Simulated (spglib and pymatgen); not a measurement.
The cell below is in an arbitrary setting: basis, origin, orientation and order of atoms are not standard.

```
YPt2
1.0
    0.00000     3.82540     3.82540
    0.00000     0.00000     7.65079
    3.82540     7.65079     3.82540
Pt Y
4 2
Cartesian
  2.79350   8.81635  12.73888
  0.88080   4.99096  10.82618
  2.79350   6.90365   7.00078
  0.88080   3.07826   8.91348
  1.83715   4.03461   6.04443
  3.74985   9.77270   7.95714
```

Determine the space group and list the independent atoms.

Cubic, point group m-3m, Pearson symbol cF24, cubic Laves (MgCu2 type) structure; the primitive cell holds 6 atoms. Sites, in one of the equivalent choices of origin:

Space group Fd-3m, origin choice 1 (No. 227); a = b = c = 7.6508 Å, α = β = γ = 90.00°

```csv
atom,site,symmetry,x,y,z
Y,8b,-43m,0.5000,0.5000,0.5000
Pt,16c,.-3m,0.1250,0.1250,0.1250
```

The structure is the DFT-relaxed one (GGA, GGA+U or r2SCAN) of Materials Project entry mp-2674. Worked out with spglib and pymatgen to 0.01 Å.
